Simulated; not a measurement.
Input file for the program: R-PBE0/def2-TZVPP on C4H6 (SMILES CC#CC).

Input for the program:
```yaml
crystal:
  periodic: [false, false, false]
  atoms:
    - {symbol: C, position_ang: [2.04699106, 0.17974602, 0.08321974]}
    - {symbol: C, position_ang: [0.59784739, 0.05238409, 0.02434842]}
    - {symbol: C, position_ang: [-0.59782961, -0.05259811, -0.02434608]}
    - {symbol: C, position_ang: [-2.04699022, -0.17974044, -0.08321875]}
    - {symbol: H, position_ang: [2.53716683, -0.68572796, -0.36830775]}
    - {symbol: H, position_ang: [2.38613416, 1.07056329, -0.45028577]}
    - {symbol: H, position_ang: [2.39393240, 0.25779760, 1.11604228]}
    - {symbol: H, position_ang: [-2.36640852, -0.60866047, -1.03568116]}
    - {symbol: H, position_ang: [-2.41841009, -0.82672171, 0.71469416]}
    - {symbol: H, position_ang: [-2.53243340, 0.79295769, 0.02353490]}
basis:
  gaussian:
    orbitals: def2-TZVPP
hamiltonian:
  xc: {name: PBE0}
scf: {lower_state_search: off}
```

It printed:

```
WARN dft: RAYON_NUM_THREADS=2 ignored (pool sized by the plan → 2); use --threads N
Functional definition: PBE0
these checks for a lower state are left out or cut short: stability, starts, cluster_reference, orbital_swaps, neighbouring_geometries, increment
integrals: 0.09 GiB planned
1074 factors; their error is unknown
mean field: 0.91 GiB planned
mean field evaluation 1: about -4232.6104 eV, gradient 5.8e1 eV
mean field evaluation 2: about -4233.0340 eV, gradient 5.4e1 eV
mean field evaluation 4: about -4240.5599 eV, gradient 9.7e-1 eV
mean field evaluation 8: about -4240.5552 eV, gradient 5.6e-2 eV
mean field evaluation 16: about -4240.5552 eV, gradient 2.4e-6 eV
mean field -4240.55516049 eV, -155.8375277966 hartree, gradient 2.4e-6 eV, S^2 0.000000; 0 other end points of the search recorded, 0 dependent functions left out
reference -4240.55519156 eV, -155.8375289384 hartree; 15, 15 occupied and 193, 193 virtual orbitals, 1074 factors
Total energy: -4240.55519156 eV, -155.8375289384 hartree
Checks for a lower state left out: stability, starts, cluster_reference, orbital_swaps, neighbouring_geometries, increment
```

Self-consistency was reached.

Cost: around 2.1 core-seconds (rough).
